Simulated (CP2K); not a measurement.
# CP2K run on Tl3Si (P1, 4 atoms in the cell): self-consistent single point

Method of the run: PBEsol, GPW, DZVP-MOLOPT-SR-GTH basis, GTH-PBE potentials (GTH_POTENTIALS) run with CP2K.

Input as run:

```
&GLOBAL
  PROJECT tl3si
  RUN_TYPE ENERGY_FORCE
  PRINT_LEVEL LOW
&END GLOBAL
&FORCE_EVAL
  METHOD Quickstep
  STRESS_TENSOR ANALYTICAL
  &DFT
    BASIS_SET_FILE_NAME BASIS_MOLOPT
    POTENTIAL_FILE_NAME GTH_POTENTIALS
    &QS
      METHOD GPW
      EPS_DEFAULT 1E-10
    &END QS
    &MGRID
      CUTOFF 500
      REL_CUTOFF 40
      NGRIDS 5
    &END MGRID
    &SCF
      SCF_GUESS ATOMIC
      EPS_SCF 1E-7
      MAX_SCF 100
      ADDED_MOS 8
      &DIAGONALIZATION
        ALGORITHM STANDARD
      &END DIAGONALIZATION
      &MIXING
        METHOD BROYDEN_MIXING
        ALPHA 0.3
        NBUFFER 8
        BETA 1.5
      &END MIXING
      &SMEAR ON
        METHOD FERMI_DIRAC
        ELECTRONIC_TEMPERATURE [K] 1160.45
      &END SMEAR
    &END SCF
    &KPOINTS
      SCHEME MONKHORST-PACK 5 5 5
    &END KPOINTS
    &XC
      &XC_FUNCTIONAL
        &PBE
          PARAMETRIZATION PBESOL
        &END PBE
      &END XC_FUNCTIONAL
    &END XC
    &PRINT
      &MO
        EIGENVALUES T
        OCCUPATION_NUMBERS T
        NDIGITS 8
        FILENAME mo
        &EACH
          QS_SCF 0
        &END EACH
        ADD_LAST NUMERIC
      &END MO
      &MULLIKEN OFF
      &END MULLIKEN
    &END PRINT
  &END DFT
  &SUBSYS
    &CELL
      A 4.78374000 0.00000000 0.00000000
      B 0.00000000 4.78374000 0.00000000
      C 0.00000000 0.00000000 4.78374000
      PERIODIC XYZ
    &END CELL
    &COORD
      Tl      -0.06102617     2.45005941     2.41793660
      Tl       2.31042204    -0.01256688     2.34727598
      Tl       2.49024283     2.40630254     0.06951731
      Si       0.04410130    -0.06005507    -0.05098510
    &END COORD
    &KIND Tl
      BASIS_SET DZVP-MOLOPT-SR-GTH
      POTENTIAL GTH-PBE-q13
    &END KIND
    &KIND Si
      BASIS_SET DZVP-MOLOPT-SR-GTH
      POTENTIAL GTH-PBE-q4
    &END KIND
  &END SUBSYS
  &PRINT
    &FORCES ON
    &END FORCES
    &STRESS_TENSOR ON
    &END STRESS_TENSOR
  &END PRINT
&END FORCE_EVAL
```

The program printed (abridged):

```
 GLOBAL| Method name                                                        CP2K
 GLOBAL| Project name                                                      tl3si
 GLOBAL| Run type                                                   ENERGY_FORCE

 TOTAL NUMBERS AND MAXIMUM NUMBERS

  Total number of            - Atomic kinds:                                   2
                             - Atoms:                                          4
                             - Shell sets:                                     4
                             - Shells:                                        26
                             - Primitive Cartesian functions:                 22
                             - Cartesian basis functions:                    104
                             - Spherical basis functions:                     88

  Maximum angular momentum of- Orbital basis functions:                        3
                             - Local part of the GTH pseudopotential:          0
                             - Non-local part of the GTH pseudopotential:      4

 SCF PARAMETERS         Density guess:                                    ATOMIC
                        max_scf:                                             100
                        max_diis:                                              4
                        eps_scf:                                        1.00E-07
                        eps_diis:                                       1.00E-01
                        eps_eigval:                                     1.00E-05
                        level_shift [a.u.]:                             0.000000
                        added MOs                                         8    0
                        Mixing method:                            BROYDEN_MIXING
                                                charge density mixing in g-space
                        Smear method:                                FERMI_DIRAC
                        Electronic temperature [K]:                       1160.5
                        Electronic temperature [a.u.]:                  3.67E-03
                        Accuracy threshold:                             1.00E-10
                        No outer SCF

 Extrapolation method: initial_guess

 Number of electrons:                                                         43
 Number of occupied orbitals:                                                 22
 Number of molecular orbitals:                                                30

 Number of orbital functions:                                                 88
 Number of independent orbital functions:                                     88

 SCF WAVEFUNCTION OPTIMIZATION

  Step     Update method      Time    Convergence         Total energy    Change
     1 NoMix/Diag. 0.30E+00      -     0.64789161      -153.5147801620 -1.54E+02
     2 Broy./Diag. 0.30E+00      -     0.01032336      -154.4356467617 -9.21E-01
     3 Broy./Diag. 0.30E+00      -     0.03702716      -153.7582931387  6.77E-01
     4 Broy./Diag. 0.30E+00      -     0.00588727      -153.3252197648  4.33E-01
     5 Broy./Diag. 0.30E+00      -     0.00265133      -153.3406443499 -1.54E-02
     6 Broy./Diag. 0.30E+00      -     0.00128119      -153.3604835820 -1.98E-02
     7 Broy./Diag. 0.30E+00      -     0.00031627      -153.3658826313 -5.40E-03
   [... 5 lines left out ...]
    13 Broy./Diag. 0.30E+00      -     0.00000138      -153.3644631362  1.38E-05
    14 Broy./Diag. 0.30E+00      -     0.00000060      -153.3644573427  5.79E-06
    15 Broy./Diag. 0.30E+00      -     0.00000064      -153.3644582954 -9.53E-07
    16 Broy./Diag. 0.30E+00      -     0.00000035      -153.3644584129 -1.17E-07
    17 Broy./Diag. 0.30E+00      -     0.00000008      -153.3644602510 -1.84E-06

  *** SCF run converged in    17 steps ***

  Electronic density on regular grids:        -42.9999999999        0.0000000001
  Core density on regular grids:               42.9999999948       -0.0000000052
  Total charge density on r-space grids:       -0.0000000051
  Total charge density g-space grids:          -0.0000000051

  Overlap energy of the core charge distribution:               0.00000000000021
  Self energy of the core charge distribution:               -270.29810048151597
  Core Hamiltonian energy:                                     78.26755794260956
  Hartree energy:                                              59.45300401367399
  Exchange-correlation energy:                                -20.78416831924434
  Electronic entropic energy:                                  -0.00275340652150
  Fermi energy:                                                 0.23776035856861

  Total energy:                                              -153.36446025102697
  Total energy (extrapolated to T->0):                       -153.36308354776622

 ENERGY| Total FORCE_EVAL ( QS ) energy [hartree]           -153.364461968969039

 FORCES| Atomic forces [hartree/bohr]
 FORCES|   Atom     x               y               z               |f|
 FORCES|      1  3.54955633E-03 -1.76177065E-03  1.73841529E-03   4.32727093E-03
 FORCES|      2 -8.03683349E-04  2.82426240E-03  2.46838130E-03   3.83604891E-03
 FORCES|      3 -2.98603871E-03 -1.26634967E-03 -4.03052349E-03   5.17350831E-03
 FORCES|      4  2.36770524E-04  2.05463574E-04 -1.74181957E-04   3.58629217E-04
 FORCES| Sum    -3.39520101E-06  1.60565527E-06  2.09114105E-06
 FORCES| Total atomic force                                       4.29864975E-06

 STRESS| Analytical stress tensor [bar]
 STRESS|                        x                   y                   z
 STRESS|      x       -1.69939669756E+04   4.75285739473E+02   3.35764761517E+02
 STRESS|      y        4.75285739473E+02  -1.75733488070E+04   6.96730562512E+02
 STRESS|      z        3.35764761517E+02   6.96730562512E+02  -1.53896663940E+04
 STRESS| 1/3 Trace                                            -1.66523273922E+04
```

The run converged in 17 iterations.

The starting cell comes from a database of computed structures (which also holds hypothetical and non-ambient phases and stackings), without a prior relaxation at this level. Its atoms were displaced at random from the sites of space group no. 221. Values carry the incompleteness of an atom-centred basis. The potentials were made for another functional than the one used.

Cost on one core of a shared machine: roughly 50 s.
